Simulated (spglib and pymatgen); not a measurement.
# CaB2H8O8 structure problem

CaB2H8O8: triclinic, a = 5.6398 Å, b = 7.6535 Å, c = 7.8652 Å, α = 64.91°, β = 73.03°, γ = 71.34°.

Problem. Give the spacings of the planes (3 3 -2) and (-1 2 1) and the angle between them.

Solution. d(3 3 -2) = 1.248 Å, d(-1 2 1) = 2.591 Å, angle between normals 100.1°; both lie in the zone [7 -1 9].

Problem. Give the spacings of the planes (203) and (2 -2 3) and the angle between them.

Solution. d(203) = 1.928 Å, d(2 -2 3) = 1.414 Å, angle between normals 21.7°; both lie in the zone [3 0 -2].

Problem. Compute d for (-2 3 1) and (-1 3 1) and their interplanar angle.

Solution. d(-2 3 1) = 1.556 Å, d(-1 3 1) = 1.977 Å, angle between normals 13.3°; both lie in the zone [0 1 -3].

Structure: Materials Project mp-721875, relaxed with DFT. Analysis: spglib and pymatgen, 0.01 Å.
